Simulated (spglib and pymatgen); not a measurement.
TmBrO in P4/nmm

```cif
data_Br2O2Tm2
_chemical_formula_sum 'Tm2 Br2 O2'
_space_group_name_H-M_alt 'P4/nmm :1'
_space_group_IT_number 129
_space_group_name_Hall 'P 4ab 2ab -1ab'
_cell_length_a 3.76460
_cell_length_b 3.76460
_cell_length_c 8.51676
_cell_angle_alpha 90.000
_cell_angle_beta 90.000
_cell_angle_gamma 90.000
loop_
_space_group_symop_operation_xyz
  'x, y, z'
  '-y+1/2, x+1/2, z'
  '-x, -y, z'
  'y+1/2, -x+1/2, z'
  'x+1/2, -y+1/2, -z'
  '-y, -x, -z'
  '-x+1/2, y+1/2, -z'
  'y, x, -z'
  '-x+1/2, -y+1/2, -z'
  'y, -x, -z'
  'x+1/2, y+1/2, -z'
  '-y, x, -z'
  '-x, y, z'
  'y+1/2, x+1/2, z'
  'x, -y, z'
  '-y+1/2, -x+1/2, z'
loop_
_atom_site_label
_atom_site_type_symbol
_atom_site_symmetry_multiplicity
_atom_site_Wyckoff_symbol
_atom_site_fract_x
_atom_site_fract_y
_atom_site_fract_z
_atom_site_occupancy
Tm1 Tm 2 c 0.00000 0.50000 0.12923 1
Br1 Br 2 c 0.50000 0.00000 0.32363 1
O1 O 2 a 0.00000 0.00000 0.00000 1
```

**Question.** Describe the stacking of atomic layers parallel to (001) and the surface mesh of an ideal cut.

**Answer.** Surface mesh 3.765 Å × 3.765 Å, angle 90.0°, area 14.17 Å². The stacking repeats (up to a lateral shift) every 8.517 Å. Layers (atoms within 0.1 Å grouped), per mesh:

```tsv
layer	height (Å)	atoms	gap to next (Å)
1	0.00	Br	1.66
2	1.66	Tm	1.10
3	2.76	O2	1.10
4	3.86	Tm	1.66
5	5.51	Br	3.00
```

Structure: Materials Project mp-754969, relaxed with DFT. Worked out with spglib and pymatgen to 0.01 Å.
